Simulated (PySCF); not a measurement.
C₈H₈. Atoms are numbered in the order given.

```xyz
16

C      0.0000     0.0000    -2.8056
C      0.0000     0.0000    -1.4492
C      0.0000     1.2405    -0.6758
C      0.0000     1.2405     0.6758
C      0.0000     0.0000     1.4492
C      0.0000     0.0000     2.8056
C      0.0000    -1.2405     0.6758
C      0.0000    -1.2405    -0.6758
H      0.0000     0.9341    -3.3725
H      0.0000    -0.9341    -3.3725
H      0.0000     2.1844    -1.2276
H      0.0000     2.1844     1.2276
H      0.0000    -0.9341     3.3725
H      0.0000     0.9341     3.3725
H      0.0000    -2.1844     1.2276
H      0.0000    -2.1844    -1.2276
```
Charge 0, spin multiplicity 1.

Geometry optimised at B3LYP-D3(BJ)/def2-SVP.

Method: PBE/pcSseg-1 (PySCF).

GIAO shieldings, no solvent; atoms alike by connectivity are averaged. δ = σ(ref) − σ: ¹³C against TMS (σ = 182.0 ppm); ¹H against TMS (σ = 31.49 ppm), references at their B3LYP-D3(BJ)/def2-TZVP geometries, non-relativistic.

| atoms | nucleus | count | δ (ppm) |
|---|---|---|---|
| C2, C5 | ¹³C | 2 | ? |
| C3, C4, C7, C8 | ¹³C | 4 | 137.1 |
| C1, C6 | ¹³C | 2 | 122.8 |
| H11, H12, H15, H16 | ¹H | 4 | ? |
| H9, H10, H13, H14 | ¹H | 4 | 5.47 |

Task: What belongs in the gaps? (An estimate is asked for; the answer gives what the named calculation found.)

Result: 
- C2, C5, δ (ppm): 147.8
- H11, H12, H15, H16, δ (ppm): 6.67
